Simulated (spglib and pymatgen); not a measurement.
**Dy(Ni₂B)₆: a form to analyse**

An unreduced description of a crystal follows.

```xyz
38
Lattice="4.7325 3.6478 0.0000 4.7325 3.6478 10.9021 4.7325 -3.6478 10.9021" Properties=species:S:1:pos:R:3 pbc="T T T"
B      8.8285     3.6313    10.8849
B      6.8711     3.4044     7.7789
B      6.1366    -2.1695    10.3681
B      8.8285     1.2587    18.3244
B      8.8285     1.0851    12.8734
B      6.1366     4.5133     4.9171
B      6.7878     1.4783    10.3681
B      6.8711    -1.0605    13.2299
B      4.0960     2.3604     5.4338
B      6.0533     2.5873    13.2299
B      6.0533    -0.2434     7.7789
B     11.5203     4.5133    15.8191
Dy     4.0960     2.3903     9.1721
Dy     8.8285     3.6014    14.6232
Ni     7.5914    -0.0990    17.4654
Ni    10.6599     1.4353    19.2784
Ni     5.8243     2.5318     4.3458
Ni     6.9970     1.4353     8.3763
Ni     4.0960     2.7675     2.5873
Ni     5.3501     1.2719    11.7799
Ni     4.0960    -0.4236     8.0383
Ni     7.5905     0.0251    11.5564
Ni     7.1002     3.4598     9.7968
Ni     5.3501     1.0720     6.3289
Ni     5.3331    -1.2050    12.0143
Ni     5.8243    -0.1880     9.7968
Ni     8.8285     1.6527    10.0018
Ni     7.1002    -1.1160    15.2479
Ni     5.3340     3.6729    11.5564
Ni     2.8419     1.0720     6.3289
Ni    10.0665     2.3188    17.0075
Ni     7.5744     4.9197    11.7799
Ni     7.5914     2.4428    12.0143
Ni     2.8580    -1.3290     6.1054
Ni     5.3331     3.5488     6.5633
Ni     5.9275     4.5563     2.9252
Ni     6.9970     0.9086    13.8273
Ni     8.8285     0.6911    15.4528
```

### Question
Determine the space group and list the independent atoms.

### Answer
Orthorhombic, point group mm2, Pearson symbol oS76; the primitive cell holds 38 atoms. Sites, in one of the equivalent choices of origin:

Space group Cmc2₁ (No. 36); a = 9.4649 Å, b = 7.2956 Å, c = 10.9021 Å, α = β = γ = 90.00°

```tsv
atom	site	symmetry	x	y	z
Dy	4a	m..	0.0000	0.1670	0.9948
Ni	4a	m..	0.0000	0.4341	0.4187
Ni	4a	m..	0.0000	0.2187	0.5988
Ni	8b	1	0.1307	0.3258	0.2341
Ni	8b	1	0.1325	0.0137	0.7556
Ni	8b	1	0.3065	0.0361	0.0678
Ni	8b	1	0.1826	0.1864	0.4375
Ni	8b	1	0.3692	0.1572	0.2761
B	4a	m..	0.0000	0.1629	0.3377
B	4a	m..	0.0000	0.5119	0.1553
B	8b	1	0.2156	0.4580	0.3851
B	8b	1	0.2932	0.3060	0.1226
```

Structure: Materials Project mp-1202380, relaxed with DFT. Analysis: spglib and pymatgen, 0.01 Å.
